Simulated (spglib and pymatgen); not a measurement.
```cif
data_Cr4La4O16
_chemical_formula_sum 'La4 Cr4 O16'
_space_group_name_H-M_alt 'P21/c'
_space_group_IT_number 14
_space_group_name_Hall '-P 2ybc'
_cell_length_a 6.68720
_cell_length_b 7.22189
_cell_length_c 8.34382
_cell_angle_alpha 90.000
_cell_angle_beta 125.359
_cell_angle_gamma 90.000
loop_
_space_group_symop_operation_xyz
  'x, y, z'
  '-x, -y, -z'
  '-x, y+1/2, -z+1/2'
  'x, -y+1/2, z+1/2'
loop_
_atom_site_label
_atom_site_type_symbol
_atom_site_symmetry_multiplicity
_atom_site_Wyckoff_symbol
_atom_site_fract_x
_atom_site_fract_y
_atom_site_fract_z
_atom_site_occupancy
La1 La 4 e 0.17894 0.65612 0.28060 1
Cr1 Cr 4 e 0.31061 0.16521 0.19684 1
O1 O 4 e 0.10131 0.33968 0.10847 1
O2 O 4 e 0.60658 0.21023 0.38086 1
O3 O 4 e 0.18050 0.99879 0.25455 1
O4 O 4 e 0.34343 0.11376 0.01497 1
```

Task: List the strongest reflections for Cu Kα radiation (λ = 1.54184 Å).

Result: Simulated powder pattern, Cu Kα, λ = 1.54184 Å (kinematic, ideal powder, no thermal factors, no anomalous dispersion; the 30 strongest lines at most, above 1 %, up to 2θ = 90°):

```csv
2θ (°),d (Å),I/Imax (%),hkl
16.25,5.454,8.3,(100)
17.91,4.953,7.4,(011)
18.44,4.811,14,(-1 1 1)
20.41,4.352,18,(110)
24.65,3.611,17,(020)
24.67,3.608,7.2,(-1 1 2)
26.19,3.402,58,(002)
27.97,3.190,100,(021)
29.01,3.078,19,(012)+(111)
30.02,2.976,24,(-2 1 1)
30.35,2.945,66,(-2 1 2)
32.84,2.727,21,(200)
35.18,2.551,20,(210)
36.03,2.493,11,(-2 1 3)
39.97,2.255,14,(-1 3 1)
40.50,2.227,13,(112)
40.53,2.226,14,(-3 0 2)
41.49,2.176,10,(-1 2 3)
45.32,2.001,33,(-2 1 4)
46.20,1.965,8.2,(131)+(032)
46.88,1.938,31,(-2 3 1)
47.33,1.921,15,(023)
49.52,1.841,21,(221)
51.21,1.784,24,(-2 3 3)
52.43,1.745,12,(041)
53.90,1.701,9.2,(202)
68.34,1.373,9.0,(-4 2 5)
68.65,1.367,8.2,(-2 3 5)+(213)
70.26,1.340,7.7,(410)+(-4 3 4)
73.85,1.283,8.0,(-4 3 1)
```

Structure: Materials Project mp-18456, relaxed with DFT. By spglib and pymatgen, symprec 0.01 Å.
